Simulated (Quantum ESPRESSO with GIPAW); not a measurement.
**17O and 15N NMR of YNO4, calculated**

Aim: the magnetic shielding of every site in YNO4.

Method: DFT, PBEsol, plane-wave PAW (pslibrary 1.0.0 recipes), scalar-relativistic, GIPAW; a patched development version of the program, in Quantum ESPRESSO with GIPAW 8.0dev (patched build).

## (1) Starting point

The structure is orthorhombic, space group Aem2 (No. 39). Conventional cell: a = 10.095 Å, b = 5.511 Å, c = 5.676 Å, α = 90.00°, β = 90.00°, γ = 90.00°. Y has 8 O at 2.22 to 2.60 Å nearest. Nearest to O lie 1 N at 1.30 Å and 2 Y at 2.51 to 2.60 Å. Nearest to O lie 1 N at 1.20 Å. Nearest to O lie 4 Y at 2.22 to 2.30 Å. N has 3 O at 1.20 to 1.30 Å nearest. Farther neighbours and most contacts between anions are not listed.

Structure file:

```cif
data_structure
_symmetry_space_group_name_H-M 'P 1'
_symmetry_Int_Tables_number 1
_cell_length_a 10.0954
_cell_length_b 3.9559
_cell_length_c 3.9559
_cell_angle_alpha 88.311
_cell_angle_beta 90.000
_cell_angle_gamma 90.000
_cell_volume 157.91
loop_
_atom_site_label
_atom_site_type_symbol
_atom_site_fract_x
_atom_site_fract_y
_atom_site_fract_z
_atom_site_occupancy
Y1 Y 0.10912 0.80265 0.30265 1
Y2 Y 0.89088 0.30265 0.80265 1
O3 O 0.26557 0.28593 0.39162 1
O4 O 0.26557 0.89162 0.78593 1
O5 O 0.73443 0.78593 0.89162 1
O6 O 0.73443 0.39162 0.28593 1
O7 O 0.57587 0.77617 0.27617 1
O8 O 0.42413 0.27617 0.77617 1
O9 O 0.00000 0.79144 0.79144 1
O10 O 0.00000 0.29144 0.29144 1
N11 N 0.67529 0.65918 0.15918 1
N12 N 0.32471 0.15918 0.65918 1
```

The cell is a computed entry of the Materials Project; it need not be the form that is stable at ambient conditions.

This structure had its atoms relaxed beforehand (DFT, PBEsol, plane-wave PAW (pslibrary 1.0.0 recipes), Quantum ESPRESSO with GIPAW), starting from the database entry, since shieldings follow bond lengths closely.

## (2) The SCF step

GIPAW is a response on top of the ground state, so the wavefunctions come first. Their errors pass straight into the induced current, hence the tight threshold. No empty states are asked for: the response is solved without them. The mesh has a spacing of 0.27 Å⁻¹ at most. The PAW files were made with ld1.x from the pslibrary 1.0.0 recipes, with GIPAW reconstruction switched on.

Input file scf.in:

```
&control
  calculation = 'scf'
  prefix = 'x'
  outdir = './tmp/'
  pseudo_dir = './'
/
&system
  ibrav = 0
  nat = 12
  ntyp = 3
  ecutwfc = 55
  ecutrho = 340
  nbnd = 40
/
&electrons
  conv_thr = 1.0d-10
  mixing_beta = 0.7
  electron_maxstep = 100
/
ATOMIC_SPECIES
  Y 88.906 Y.pbesol-spn-kjpaw_psl.1.0.0-gipaw.UPF
  O 15.999 O.pbesol-n-kjpaw_psl.1.0.0-gipaw.UPF
  N 14.007 N.pbesol-n-kjpaw_psl.1.0.0-gipaw.UPF
CELL_PARAMETERS angstrom
  10.09543900 0.00000000 0.00000000
  0.00000000 2.75569200 2.83815200
  0.00000000 -2.75569200 2.83815200
ATOMIC_POSITIONS crystal
  Y 0.10912029 0.80265318 0.30265318
  Y 0.89087971 0.30265318 0.80265318
  O 0.26556721 0.28593067 0.39162456
  O 0.26556721 0.89162456 0.78593067
  O 0.73443279 0.78593067 0.89162456
  O 0.73443279 0.39162456 0.28593067
  O 0.57586801 0.77617005 0.27617005
  O 0.42413199 0.27617005 0.77617005
  O 0.00000000 0.79143989 0.79143989
  O 0.00000000 0.29143989 0.29143989
  N 0.67529416 0.65918165 0.15918165
  N 0.32470584 0.15918165 0.65918165
K_POINTS automatic
  3 6 6 0 0 0
```

The run is started by

```bash
mpirun -np 8 pw.x -nk 8 -in scf.in > scf.out
```

The log of the run:

```text
[...]
as large as its charge; the limit is 4.5
     Functions over the limit replaced by smooth ones with the moment of the charge, as mend_augmentation asks: 2
     This moves results (see INPUT_PW). Waves and levels in the save fit builds from 8.0dev_s219 on
     using ibrav=0 with symmetry is DISCOURAGED, use correct ibrav instead

     bravais-lattice index     =            0
     lattice parameter (alat)  =      19.0776  a.u.
     unit-cell volume          =    1065.6587 (a.u.)^3
     number of atoms/cell      =           12
     number of atomic types    =            3
     number of electrons       =        80.00
     number of Kohn-Sham states=           40
     kinetic-energy cutoff     =      55.0000  Ry
     charge density cutoff     =     340.0000  Ry
     scf convergence threshold =      1.0E-10
     mixing beta               =       0.7000
     number of iterations used =            8  plain     mixing
     Exchange-correlation= SLA-PW-PSX-PSC
                           (   1   4  10   8   0   0   0)
[...]
Y                11.00    88.90600     Y ( 1.00)
     O                 6.00    15.99900     O ( 1.00)
     N                 5.00    14.00700     N ( 1.00)

      4 Sym. Ops. (no inversion) found ( 2 have fractional translation)
[...]
number of k points=    26
[...]
Dense  grid:   112699 G-vectors     FFT dimensions: ( 120,  48,  48)

     Smooth grid:    58759 G-vectors     FFT dimensions: (  96,  36,  36)

     Check: negative core charge=   -0.000006

     Initial potential from superposition of free atoms

     starting charge      79.9924, renormalised to      80.0000
     Starting wfcs are   66 randomized atomic wfcs

     Self-consistent Calculation

     iteration #  1     ecut=    55.00 Ry     beta= 0.70
     Davidson diagonalization with overlap
     ethr =  1.00E-02,  avg # of iterations =  2.0

     total energy              =    -940.51667483 Ry
     estimated scf accuracy    <       3.12026795 Ry

     iteration #  2     ecut=    55.00 Ry     beta= 0.70
     Davidson diagonalization with overlap
     ethr =  3.90E-03,  avg # of iterations =  9.2

     total energy              =    -941.11444240 Ry
     estimated scf accuracy    <       6.52540124 Ry

     iteration #  3     ecut=    55.00 Ry     beta= 0.70
     Davidson diagonalization with overlap
     ethr =  3.90E-03,  avg # of iterations =  7.9

     total energy              =    -942.14659172 Ry
     estimated scf accuracy    <       0.77017655 Ry

[...]
c_bands: 2 eigenvalues not converged on the other pools
[...]
c_bands: 3 eigenvalues not converged on the other pools
[...]
c_bands:  2 eigenvalues not converged
[...]
total energy              =    -942.47615020 Ry
[...]
iteration # 40     ecut=    55.00 Ry     beta= 0.70
     Davidson diagonalization with overlap
     ethr =  2.84E-13,  avg # of iterations =  3.6

     total energy              =    -942.47615020 Ry
     estimated scf accuracy    <          1.4E-10 Ry

     iteration # 41     ecut=    55.00 Ry     beta= 0.70
     Davidson diagonalization with overlap
     ethr =  1.72E-13,  avg # of iterations =  6.4

     End of self-consistent calculation
     [one-electron energies left out]

!    total energy              =    -942.47615020 Ry
     total all-electron energy =    -14952.361491 Ry
     estimated scf accuracy    <          5.2E-12 Ry

     The total energy is the sum of the following terms:
     one-electron contribution =    -221.26222757 Ry
     hartree contribution      =     151.49372845 Ry
     xc contribution           =    -105.57130917 Ry
     ewald contribution        =    -284.26247314 Ry
     one-center paw contrib.   =    -482.87386877 Ry

     convergence has been achieved in  41 iterations
[...]
JOB DONE.
```

Run time: 2.2 min. Hardware: 8 MPI ranks of Arm Neoverse V2, shared host; peak memory 1.6 GiB.

It converged in 41 cycles to an estimated accuracy of 5e-12 Ry, on 26 irreducible k-points.

(Part 1 of 2 ends here.)

[Banner, clock, file and message-heading lines were taken out of the pw.x and gipaw.x logs.]

[Logs are printed without paths, hosts, clocks, repeated set-up lines and the standing remarks that a program may print on its own settings, such as how far it seeks lower states.]

[Hosts, paths, dates, database ids (printed as entryN), source tags and the programs' standing remarks are cut or masked in the printed files.]

[Where no reference line passes its bar on scatter, no shift is given, so a measured shift of this compound may stand uncompared.]
